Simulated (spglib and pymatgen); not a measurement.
Space group Imma (No. 74); a = 7.3872 Å, b = 7.4850 Å, c = 10.5855 Å, α = β = γ = 90.00°

```csv
atom,site,symmetry,x,y,z
Cs,4e,mm2,0.0000,0.7500,0.1228
Zn,4c,.2/m.,0.2500,0.2500,0.2500
Co,4b,2/m..,0.0000,0.0000,0.5000
F,4e,mm2,0.0000,0.2500,0.5651
F,4e,mm2,0.0000,0.2500,0.1779
F,16j,1,0.3143,0.0495,0.1178
```

Task: List all atoms of the conventional cell.

Result: 36 atoms, in fractional coordinates:

| atom | x | y | z |
|---|---|---|---|
| Cs | 0.0000 | 0.2500 | 0.8772 |
| Cs | 0.0000 | 0.7500 | 0.1228 |
| Cs | 0.5000 | 0.2500 | 0.6228 |
| Cs | 0.5000 | 0.7500 | 0.3772 |
| Zn | 0.2500 | 0.2500 | 0.2500 |
| Zn | 0.2500 | 0.7500 | 0.7500 |
| Zn | 0.7500 | 0.2500 | 0.2500 |
| Zn | 0.7500 | 0.7500 | 0.7500 |
| Co | 0.0000 | 0.0000 | 0.5000 |
| Co | 0.0000 | 0.5000 | 0.5000 |
| Co | 0.5000 | 0.0000 | 0.0000 |
| Co | 0.5000 | 0.5000 | 0.0000 |
| F | 0.0000 | 0.2500 | 0.5651 |
| F | 0.0000 | 0.7500 | 0.4349 |
| F | 0.5000 | 0.2500 | 0.9349 |
| F | 0.5000 | 0.7500 | 0.0651 |
| F | 0.0000 | 0.2500 | 0.1779 |
| F | 0.0000 | 0.7500 | 0.8221 |
| F | 0.5000 | 0.2500 | 0.3221 |
| F | 0.5000 | 0.7500 | 0.6779 |
| F | 0.1857 | 0.0495 | 0.3822 |
| F | 0.1857 | 0.4505 | 0.3822 |
| F | 0.1857 | 0.5495 | 0.6178 |
| F | 0.1857 | 0.9505 | 0.6178 |
| F | 0.3143 | 0.0495 | 0.1178 |
| F | 0.3143 | 0.4505 | 0.1178 |
| F | 0.3143 | 0.5495 | 0.8822 |
| F | 0.3143 | 0.9505 | 0.8822 |
| F | 0.6857 | 0.0495 | 0.1178 |
| F | 0.6857 | 0.4505 | 0.1178 |
| F | 0.6857 | 0.5495 | 0.8822 |
| F | 0.6857 | 0.9505 | 0.8822 |
| F | 0.8143 | 0.0495 | 0.3822 |
| F | 0.8143 | 0.4505 | 0.3822 |
| F | 0.8143 | 0.5495 | 0.6178 |
| F | 0.8143 | 0.9505 | 0.6178 |

Structure: Materials Project mp-1225874, relaxed with DFT. By spglib and pymatgen, symprec 0.01 Å.
